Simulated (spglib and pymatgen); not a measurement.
## Gd$_{3}$TaO$_{7}$: a form to analyse

```cif
data_Gd6O14Ta2
_chemical_formula_sum 'Gd6 Ta2 O14'
_space_group_name_H-M_alt 'P 1'
_space_group_IT_number 1
_cell_length_a 6.52984
_cell_length_b 6.52984
_cell_length_c 7.53225
_cell_angle_alpha 90.000
_cell_angle_beta 90.000
_cell_angle_gamma 109.085
loop_
_space_group_symop_operation_xyz
  'x, y, z'
loop_
_atom_site_label
_atom_site_type_symbol
_atom_site_fract_x
_atom_site_fract_y
_atom_site_fract_z
_atom_site_occupancy
Gd1 Gd 0.46550 0.00090 0.25750 1
Gd2 Gd 0.53450 0.99910 0.75750 1
Gd3 Gd 0.00090 0.46550 0.74250 1
Gd4 Gd 0.99910 0.53450 0.24250 1
Gd5 Gd 0.47030 0.47030 0.00000 1
Gd6 Gd 0.52970 0.52970 0.50000 1
Ta1 Ta 0.00170 0.00170 0.50000 1
Ta2 Ta 0.99830 0.99830 0.00000 1
O1 O 0.93690 0.06310 0.75000 1
O2 O 0.06310 0.93690 0.25000 1
O3 O 0.63820 0.36180 0.75000 1
O4 O 0.36180 0.63820 0.25000 1
O5 O 0.30740 0.05300 0.54020 1
O6 O 0.69260 0.94700 0.04020 1
O7 O 0.05300 0.30740 0.45980 1
O8 O 0.94700 0.69260 0.95980 1
O9 O 0.62890 0.37110 0.25000 1
O10 O 0.37110 0.62890 0.75000 1
O11 O 0.91940 0.67560 0.52450 1
O12 O 0.08060 0.32440 0.02450 1
O13 O 0.67560 0.91940 0.47550 1
O14 O 0.32440 0.08060 0.97550 1
```

### Question
Determine the space group and list the independent atoms.

### Answer
Orthorhombic, point group 222, Pearson symbol oS44; the primitive cell holds 22 atoms. Sites, in one of the equivalent choices of origin:

Space group C222₁ (No. 20); a = 7.5759 Å, b = 10.6377 Å, c = 7.5323 Å, α = 90.00°, β = 90.00°, γ = 90.00°

```csv
atom,site,symmetry,x,y,z
Gd,8c,1,0.2668,0.2677,0.2425
Gd,4a,2..,0.4703,0.0000,0.0000
Ta,4a,2..,0.9983,0.0000,0.0000
O,4b,.2.,0.0000,0.0631,0.7500
O,4b,.2.,0.0000,0.6382,0.2500
O,8c,1,0.1802,0.1272,0.4598
O,4b,.2.,0.0000,0.3711,0.2500
O,8c,1,0.2025,0.1219,0.0245
```

Structure: Materials Project mp-769809, relaxed with DFT. Analysis: spglib and pymatgen, 0.01 Å.
